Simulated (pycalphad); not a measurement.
Computed with pycalphad from the COST 507 light-alloy database (1999), at 1 atm. The database dates from 1999; later assessments differ in places, in temperatures and in the compounds included. Amounts are mole fractions of atoms.

**Question.** Give the equilibrium state of Al-0.66Ce (at.%) at 402 °C.

**Answer.** FCC_A1, fraction 0.969, with <0.01 Ce at.%; AL11_CEND3L, fraction 0.031, with 21.4 Ce at.%.

**Question.** Give the equilibrium state of Al-0.66Ce (at.%) at 627 °C.

**Answer.** FCC_A1, fraction 0.770, with <0.01 Ce at.%; LIQUID, fraction 0.230, with 2.9 Ce at.%.

Database names, with the compositions (at.%) that they take in these runs: AL11_CEND3L: Al 79 Ce 21. FCC_A1 is fcc.
